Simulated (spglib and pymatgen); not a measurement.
**Mn$_{3}$CuN structure problem**

```
CELL_PARAMETERS angstrom
      3.82885     0.00000     0.00000
      0.00000     3.82885     0.00000
      0.00000     0.00000     3.82885
ATOMIC_POSITIONS crystal
  Mn 0.00000 0.50000 0.50000
  Mn 0.50000 0.00000 0.50000
  Mn 0.50000 0.50000 0.00000
  Cu 0.00000 0.00000 0.00000
  N  0.50000 0.50000 0.50000
```

Task: Give the reciprocal lattice vectors (with 2π) and the volume of the Brillouin zone.

Result: rows in 1/Å:
```
1.6410  0.0000  0.0000
0.0000  1.6410  0.0000
0.0000  0.0000  1.6410
```

Zone volume 4.419 Å⁻³.

Task: Reduce the Γ-centred 6×6×6 Monkhorst–Pack mesh by symmetry and time reversal: how many points are left?

Result: 20 of 216.

The structure is the DFT-relaxed one (GGA, GGA+U or r2SCAN) of Materials Project entry mp-510380. Analysis: spglib and pymatgen, 0.01 Å.
